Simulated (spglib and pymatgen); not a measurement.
Space group P2₁/c (No. 14); a = 7.3900 Å, b = 18.0342 Å, c = 7.2213 Å, α = γ = 90.00°, β = 118.97°

```csv
atom,site,symmetry,x,y,z
Cs,4e,1,0.2286,0.5076,0.2688
Cs,4e,1,0.2184,0.3078,0.2637
Cs,4e,1,0.7541,0.2141,0.2104
Cs,4e,1,0.3603,0.0829,0.3538
Fe,4e,1,0.1384,0.9052,0.1385
O,2a,-1,0.0000,0.0000,0.0000
O,4e,1,0.5967,0.4017,0.3382
O,4e,1,0.0289,0.1729,0.0398
O,4e,1,0.8484,0.3947,0.0950
```

Problem. Which lines does a powder of this crystal give with Cu Kα radiation (λ = 1.54184 Å)?

Solution. Simulated powder pattern, Cu Kα, λ = 1.54184 Å (kinematic, ideal powder, no thermal factors, no anomalous dispersion; the 30 strongest lines at most, above 1 %, up to 2θ = 90°):

| 2θ (°) | I/Imax (%) | hkl |
|---|---|---|
| 24.25 | 5.2 | (041) |
| 24.50 | 15 | (111) |
| 24.60 | 6.0 | (-2 1 1) |
| 24.66 | 7.5 | (-1 0 2) |
| 25.98 | 14 | (121) |
| 27.59 | 31 | (200) |
| 28.25 | 30 | (002) |
| 28.37 | 52 | (-2 0 2) |
| 28.53 | 100 | (-1 5 1) |
| 31.42 | 13 | (230) |
| 32.01 | 14 | (032) |
| 34.13 | 9.2 | (240) |
| 34.67 | 7.7 | (042) |
| 34.69 | 47 | (151) |
| 37.32 | 7.0 | (-3 1 1) |
| 38.33 | 5.2 | (-1 1 3) |
| 38.35 | 7.0 | (-3 2 1) |
| 39.33 | 5.0 | (-1 2 3) |
| 44.97 | 12 | (-3 5 1) |
| 45.83 | 12 | (-1 5 3) |
| 45.89 | 7.5 | (-2 5 3) |
| 50.33 | 13 | (-3 5 3) |
| 50.62 | 8.3 | (0 10 0) |
| 51.24 | 8.1 | (311) |
| 52.02 | 7.6 | (113) |
| 53.42 | 5.8 | (242) |
| 58.48 | 5.7 | (262) |
| 58.62 | 4.9 | (2 10 0) |
| 58.98 | 4.9 | (0 10 2) |
| 59.04 | 6.4 | (-2 10 2)+(-3 5 4) |

The structure is the DFT-relaxed one (GGA, GGA+U or r2SCAN) of Materials Project entry mp-1198676. (spglib and pymatgen; tolerance 0.01 Å.)
